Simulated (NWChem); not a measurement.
# C2H10BN; SMILES of its parts CBC.N

```xyz
14

B     -0.1113    -0.4536     0.0000
H      0.0273    -1.6809     0.0000
C     -0.7729     0.1063    -1.3642
H     -0.8294     1.2116    -1.4013
H     -0.2579    -0.2271    -2.2844
H     -1.8113    -0.2548    -1.4506
C     -0.7729     0.1063     1.3642
H     -0.8294     1.2116     1.4013
H     -1.8113    -0.2548     1.4506
H     -0.2579    -0.2271     2.2844
N      1.4570     0.0852     0.0000
H      1.9563    -0.2448     0.8267
H      1.9563    -0.2448    -0.8267
H      1.4892     1.1069     0.0000
```
Atoms are numbered in this order, from 1.

Computed with NWChem. Pople sets run with spherical d functions. Coordinates come from a PBE0/def2-SVP optimisation. No frequency run checked for a minimum. Level B3LYP/6-31G*: energy and gradient on several grids; changes count from the extra-fine grid, which is no exact limit either.

Question: Which is the coarsest grid (xfine; fine; medium; xcoarse; coarse) from which on the energy stays within 500 μHa and each gradient component within 500 μHa/bohr of xfine?

Answer: coarse.
```
grid     size of the energy change (μHa)  largest change of a gradient component (μHa/bohr)  time, medium = 1 (rough)
-------  -------------------------------  -------------------------------------------------  ------------------------
xcoarse                             1000                                               1000                   about 1
coarse                                30                                                100                   about 1
medium                              < 10                                               < 30                   about 1
fine                                < 10                                               < 30                   about 1
xfine                               < 10                                               < 30                         3
```
